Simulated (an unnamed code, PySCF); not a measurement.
This singlet lies 1.95 eV below the relaxed triplet at the level frozen-core CCSD(T)/aug-cc-pVTZ // PBE0-D3(BJ)/def2-TZVPD (unnamed code).

AlClF, SMILES `[Cl][Al-][F]` (lower singlet) (charge -1, multiplicity 1)

All values below come from PBE0-D3(BJ)/def2-TZVPD (PySCF).

```yaml
HOMO: -0.67 eV
total_energy: -21833.41 eV
cost: about 17 core-seconds (a rough figure)
```

Bonded distances (Å): F1–Al2 1.715, Al2–Cl3 2.309. Angles (°): F1–Al2–Cl3 99.5.
Charge -1, spin multiplicity 1.
